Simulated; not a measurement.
Output of an unnamed-code run (abridged):

```
WARN dft: RAYON_NUM_THREADS=1 ignored (pool sized by the plan → 1); use --threads N
Pseudopotentials: kind: paw
Pseudopotential: Sr, paw, valence charge 10
Pseudopotential: Te, paw, valence charge 16
Crystal: 2 atoms, lattice volume = 74.519 Å³
Basis set: ecut = 420 eV, 1459 PW (Γ), exchange–correlation on 64×64×64 points (8 copies of the dense FFT grid, shifted against one another)
Bands: 17, of which v1, the nominal top of the filled ones, is band 13 counted from 1 (12 counted from 0)
Symmetry: 8 space group operations
Space group: I4mm (ITA 107), of the structure as read, at distance tolerance 4.2e-5 Å
k-points: 40 of 343 (time reversal used)
Initial density: superposition of atomic densities (chi_scale 0.1, normalization cell, long waves kept (reshape's long-wave potential 0.00 eV rms))
Initial wavefunctions: pseudopotential atomic-orbital guess
Eigensolver: davidson
Functional: x = pbe(κ = 0.804, μ = 0.2195149727645171), c = pbe(β = 0.06672455060314922)
SCF iter   1: F=—  HF=-10528.173371 eV  |F-HF|=—  |Δ(HF+E_count)|=         —  Δρ=2.97e-2  dr2=1.16e0  ethr=3.10e-3  ⟨swp⟩=8.4  Hψ=4867  notcnv=0
all-band conjugate gradients solve this SCF's bands
preconditioner: auto → none
SCF iter   2: F=—  HF=-10527.777617 eV  |F-HF|=—  |Δ(HF+E_count)|=   3.96e-1  Δρ=1.06e-2  dr2=1.13e-1  ethr=3.10e-3  ⟨swp⟩=3.7  Hψ=1877  notcnv=0
SCF iter   3: F=—  HF=-10527.778706 eV  |F-HF|=—  |Δ(HF+E_count)|=   1.09e-3  Δρ=5.50e-3  dr2=1.80e-2  ethr=4.33e-4  ⟨swp⟩=3.0  Hψ=1063  notcnv=0
SCF iter   4: F=—  HF=-10527.789697 eV  |F-HF|=—  |Δ(HF+E_count)|=   1.10e-2  Δρ=7.87e-4  dr2=4.43e-4  ethr=6.93e-5  ⟨swp⟩=2.0  Hψ=1000  notcnv=0
SCF iter   5: F=—  HF=-10527.789933 eV  |F-HF|=—  |Δ(HF+E_count)|=   2.36e-4  Δρ=1.22e-4  dr2=5.45e-6  ethr=1.70e-6  ⟨swp⟩=2.5  Hψ=1092  notcnv=0
SCF iter   6: F=—  HF=-10527.789939 eV  |F-HF|=—  |Δ(HF+E_count)|=   5.77e-6  Δρ=1.95e-5  dr2=2.04e-7  ethr=2.10e-8  ⟨swp⟩=2.0  Hψ=969  notcnv=0
SCF iter   7: F=-10527.789939 eV  HF=-10527.789939 eV  |F-HF|=3.39e-8  |Δ(HF+E_count)|=   1.03e-7  Δρ=6.75e-6  dr2=5.07e-8  ethr=3.85e-10  ⟨swp⟩=9.3  Hψ=3895  notcnv=0
SCF 1 converged in 7 iterations: F = -10527.789939 eV  dr2 = 5.07e-8
SCF converged after 7 iterations
Free energy (F): -10527.789939 eV
Harris-Foulkes:  -10527.789939 eV  (|F-HF|=3.39e-8)
Internal energy: -10527.789939 eV  (E = F + TS)
E sigma→0 (E₀):  -10527.789939 eV
Fermi energy:    7.502048 eV
--- Per-component energies (eV) ---
  E_band       = -375.200104
  E_kinetic    = 405.512286
  E_local      = -2493.396228  (includes V_loc(G=0)·N_el)
  E_nonlocal   = 300.589891
  E_hartree    = 1057.092243
  E_xc         = -297.805317
  E_vxc        = -257.692036  (∫ρ·V_xc dr)
  E_paw        = -7364.861866  (= ΣΔE_a)
  E_vpaw       = -444.399745  (= ΣTr[D̂ρ^β])
  E_aug_tail   = 0.000079  (compensation charges beyond the density's cutoff)
  E_ewald      = -2134.921025
  E_smearing   = -0.000000  (= −TS)
  E_closure    = -0.000000  (closes the sum)
  Σ components = -10527.789939   (vs F -10527.789939, Δ=0.00e0)
--- Forces (eV/Å), atoms counted from 1 ---
  atom   1  Sr     0.00000000     0.00000000    -0.12712871
  atom   2  Te    -0.00000000    -0.00000000     0.12687759
  max |Σ_I F_I| component: 2.51e-4 eV/Å
--- Stress (GPa, compression-positive) ---
        0.575718       0.000000       0.000000
        0.000000       0.575718      -0.000000
        0.000000       0.000000       0.673807
  P = ⅓ Tr σ = 0.6084 GPa (6.084 kbar)
  The stress holds the Pulay correction. Without it, at fixed plane waves, as pw.x and ABINIT print it: P = 0.5992 GPa
--- Band table (eV; the first three rows and the last of 40) ---
  k-point 0: bands = ["-28.4845", "-28.4845", "-28.4738", "-28.4737", "-28.4737", "-28.0199", "-10.0122", "-10.0116", "-10.0116", "-3.3272", "6.6170", "6.6179", "6.6179", "9.4432", "9.9266", "9.9302", "9.9302"]
  k-point 1: bands = ["-28.4845", "-28.4845", "-28.4737", "-28.4736", "-28.4736", "-28.0191", "-10.0358", "-10.0129", "-10.0125", "-3.2196", "5.8050", "6.3449", "6.3460", "9.7722", "10.1880", "10.1899", "10.5657"]
  k-point 2: bands = ["-28.4845", "-28.4845", "-28.4736", "-28.4735", "-28.4735", "-28.0174", "-10.0883", "-10.0149", "-10.0145", "-2.9634", "4.6393", "5.8762", "5.8770", "9.9227", "10.8498", "10.8498", "12.0543"]
  k-point 39: bands = ["-28.4906", "-28.4843", "-28.4738", "-28.4732", "-28.4732", "-28.0080", "-10.0907", "-10.0563", "-10.0414", "-2.8503", "4.7337", "5.4416", "5.8062", "8.7975", "10.9613", "11.7865", "12.5343"]
```

The structure:

```
CELL_PARAMETERS angstrom
      0.00000     3.33999     3.33999
      3.33999     0.00000     3.33999
      3.33999     3.33999     0.00000
ATOMIC_POSITIONS crystal
  Sr 0.00749 0.00749 0.99251
  Te 0.50000 0.50000 0.50000
```

What input produced this log?

Other spellings and defaults could give the same log, and not every line can be read from it. The input that was run (DFT, PBE, plane waves, PAW files):

Input for the unnamed code:
```yaml
# SrTe
crystal:
  lattice:
    - [0.000000, 3.339990, 3.339990]
    - [3.339990, 0.000000, 3.339990]
    - [3.339990, 3.339990, 0.000000]
  atoms:
    - { symbol: Sr, position: [0.007485, 0.007485, -0.007485] }
    - { symbol: Te, position: [0.500000, 0.500000, 0.500000] }
basis:
  ecutwfc: 420.0
kpoints:
  mp_grid:
    grid: [7, 7, 7]
hamiltonian:
  xc: pbe
  pseudopotentials:
    paw: { folder: ./paw }
    kind: paw
scf:
  occupations:
    method: fermi_dirac
    width: 0.05
output:
  forces: true
  eigenvalues: true
  stress: true
```

The starting cell has typed, rounded lattice constants, without a prior relaxation at this level. Its lattice was rescaled by up to half a per cent. One atom was moved a little off its site on purpose. Spin-orbit coupling is off. The unnamed code's pressure includes its estimate of the finite-basis (Pulay) stress.

The unnamed code is a program for electronic structure.
